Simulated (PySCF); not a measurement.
C₄H₆ClF, SMILES C[C@H](F)C(Cl)=C. Atoms are numbered in the order given.

```xyz
12

C      1.5484    -0.3998     0.9163
C      0.5885     0.0271     0.1023
Cl     0.6917     1.5606    -0.7145
C     -0.6808    -0.7312    -0.2208
C     -1.9322    -0.0484     0.3041
F     -0.5912    -1.9936     0.3378
H      1.4397    -1.3741     1.3965
H      2.4413     0.1992     1.1060
H     -0.7383    -0.8535    -1.3175
H     -1.8712     0.0436     1.3990
H     -2.0328     0.9553    -0.1320
H     -2.8196    -0.6432     0.0430
```
Charge 0, spin multiplicity 1.

The structure is a stationary point at ωB97X-D3(BJ)/def2-SVP. The structure was generated by enumeration; whether it is a known compound was not checked. Other conformers were not sampled.

Calculation: B3LYP/pcSseg-1 (PySCF).

GIAO shieldings, no solvent; atoms listed in one row are averaged. δ = σ(ref) − σ: ¹³C against TMS (σ = 181.3 ppm); ³⁵Cl against HCl (σ = 933.3 ppm); ¹⁹F against CFCl3 (σ = 161.7 ppm); ¹H against TMS (σ = 31.68 ppm), references at their B3LYP-D3(BJ)/def2-TZVP geometries, non-relativistic (without spin–orbit terms, shifts of atoms bonded to Cl or Br come out too high).

Computed chemical shifts:
```csv
nucleus,atoms,count,δ (ppm)
¹³C,C2,1,159.3
¹³C,C1,1,119.1
¹³C,C4,1,96.6
¹³C,C5,1,24.9
³⁵Cl,Cl3,1,230.3
¹⁹F,F6,1,-203.8
¹H,H7,1,6.16
¹H,H8,1,5.84
¹H,H9,1,5.04
¹H,"H10, H11, H12",3,1.77
```
